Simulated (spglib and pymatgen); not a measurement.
# HgS4: a form to analyse

```yaml
crystal:
  lattice:
    - [13.12593, 0.00000, 0.00000]
    - [0.00000, 12.04261, 0.00000]
    - [0.00000, 0.00000, 14.07587]
  atoms:
    - { symbol: Hg, position: [0.89015, 0.60547, 0.25000] }
    - { symbol: Hg, position: [0.10985, 0.39453, 0.75000] }
    - { symbol: Hg, position: [0.89015, 0.89453, 0.75000] }
    - { symbol: Hg, position: [0.10985, 0.10547, 0.25000] }
    - { symbol: S, position: [0.48292, 0.88406, 0.64896] }
    - { symbol: S, position: [0.51708, 0.11594, 0.35104] }
    - { symbol: S, position: [0.51708, 0.11594, 0.14896] }
    - { symbol: S, position: [0.48292, 0.88406, 0.85104] }
    - { symbol: S, position: [0.48292, 0.61594, 0.35104] }
    - { symbol: S, position: [0.51708, 0.38406, 0.64896] }
    - { symbol: S, position: [0.51708, 0.38406, 0.85104] }
    - { symbol: S, position: [0.48292, 0.61594, 0.14896] }
    - { symbol: S, position: [0.62534, 0.62951, 0.15460] }
    - { symbol: S, position: [0.37466, 0.37049, 0.84540] }
    - { symbol: S, position: [0.37466, 0.37049, 0.65460] }
    - { symbol: S, position: [0.62534, 0.62951, 0.34540] }
    - { symbol: S, position: [0.62534, 0.87049, 0.84540] }
    - { symbol: S, position: [0.37466, 0.12951, 0.15460] }
    - { symbol: S, position: [0.37466, 0.12951, 0.34540] }
    - { symbol: S, position: [0.62534, 0.87049, 0.65460] }
```

**Question.** Give it as an XYZ file.

**Answer.** 
```xyz
20
Lattice="13.1259 0.0000 0.0000 0.0000 12.0426 0.0000 0.0000 0.0000 14.0759" Properties=species:S:1:pos:R:3 pbc="T T T"
Hg    11.6840     7.2914     3.5190
Hg     1.4419     4.7512    10.5569
Hg    11.6840    10.7725    10.5569
Hg     1.4419     1.2701     3.5190
S      6.3388    10.6464     9.1347
S      6.7872     1.3962     4.9412
S      6.7872     1.3962     2.0967
S      6.3388    10.6464    11.9791
S      6.3388     7.4175     4.9412
S      6.7872     4.6251     9.1347
S      6.7872     4.6251    11.9791
S      6.3388     7.4175     2.0967
S      8.2082     7.5809     2.1761
S      4.9178     4.4617    11.8997
S      4.9178     4.4617     9.2141
S      8.2082     7.5809     4.8618
S      8.2082    10.4830    11.8997
S      4.9178     1.5596     2.1761
S      4.9178     1.5596     4.8618
S      8.2082    10.4830     9.2141
```

Coordinates from mp-1106367 of the Materials Project (computed, not measured). Analysis: spglib and pymatgen, 0.01 Å.
